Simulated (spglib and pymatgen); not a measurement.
A powder of SrEu(PPt)₂ is trigonal.

Simulated powder pattern, Cu Kα, λ = 1.54184 Å (kinematic, ideal powder, no thermal factors, no anomalous dispersion; the 18 strongest lines at most, above 1 %, up to 2θ = 90°):

```tsv
2θ (°)	I/Imax (%)
9.96	7.7
19.99	11
26.75	59
32.03	100
39.42	24
40.62	19
43.60	47
48.40	6.4
51.89	10
55.11	21
57.89	7.1
60.22	7.1
61.11	34
68.54	11
70.05	8.7
72.78	19
77.25	7.1
80.07	8.2
```

Question: Index the lines and give the lattice centring and cell parameters.

Answer: Centring P, a = 4.152 Å, b = 4.152 Å, c = 8.883 Å, α = 90.00°, β = 90.00°, γ = 120.00°. Lines: 9.96° (0001), 19.99° (0002), 26.75° (1 0 -1 1)+(0 1 -1 1), 32.03° (1 0 -1 2)+(0 1 -1 2), 39.42° (0 1 -1 3)+(1 0 -1 3), 40.62° (0004), 43.60° (1 1 -2 0), 48.40° (1 1 -2 2), 51.89° (0 2 -2 1)+(2 0 -2 1), 55.11° (0 2 -2 2)+(2 0 -2 2), 57.89° (1 0 -1 5)+(0 1 -1 5), 60.22° (2 0 -2 3)+(0 2 -2 3), 61.11° (1 1 -2 4), 68.54° (1 0 -1 6)+(0 1 -1 6), 70.05° (2 1 -3 1)+(1 2 -3 1), 72.78° (2 1 -3 2)+(1 2 -3 2), 77.25° (1 2 -3 3)+(2 1 -3 3), 80.07° (3 0 -3 0). The structure behind the pattern has space group P-3m1 (No. 164); the lines alone need not fix it.

Coordinates from mp-1218299 of the Materials Project (computed, not measured). By spglib and pymatgen, symprec 0.01 Å.
